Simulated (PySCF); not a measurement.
Gas-phase reaction: W2O6 + 4 ClO ⇌ 2 WO2Cl2 + 2 O3

Computed with PySCF (xtb for GFN2) and rigid-rotor harmonic-oscillator thermochemistry at 1 bar. † marks an energy on the PBE0/def2-TZVP geometry and frequencies; other levels use their own. Open shells (unrestricted): ClO (multiplicity 2, electronic degeneracy 4); the rest are closed-shell singlets. GFN2 has no spin-polarisation term. Spin-orbit splitting is ignored; it lowers the true energy and changes the entropy of ClO. B3LYP is the form with VWN-RPA correlation. W: scalar-relativistic def2 core potential, no spin-orbit coupling. W2O6: computed as isolated molecules; such fragments, hydroxides, amides, oligomers or adducts are transient or little studied in the gas. The harmonic model lacks anharmonicity and excited electronic states, which grow with temperature; levels with a mode under 35 cm⁻¹ are left out. Strong static correlation: O3. Soft modes under 120 cm⁻¹ make the harmonic entropy rough for W2O6, WO2Cl2.

ΔH° and ΔS° at 298 K: B3LYP/def2-TZVP† -160 kJ, -141 J/K; BLYP/def2-TZVP† -219 kJ, -141 J/K; GFN2-xTB -518 kJ, -162 J/K; PBE/def2-SVP -417 kJ, -143 J/K; PBE/def2-TZVP† -276 kJ, -141 J/K.

**Question.** With the heat capacities included, give log10 K (1 bar) at 800, 1000, 1800, 2000, 2500 K from B3LYP/def2-TZVP†, BLYP/def2-TZVP†, GFN2-xTB, PBE/def2-SVP, PBE/def2-TZVP†.

**Answer.** 
```tsv
T (K)	B3LYP/def2-TZVP†	BLYP/def2-TZVP†	GFN2-xTB	PBE/def2-SVP	PBE/def2-TZVP†
800	2.9	6.8	25.0	19.6	10.5
1000	0.8	3.9	18.1	14.1	6.8
1800	-3.1	-1.4	5.9	4.3	0.3
2000	-3.6	-2.0	4.4	3.1	-0.5
2500	-4.4	-3.2	1.6	0.9	-2.0
```
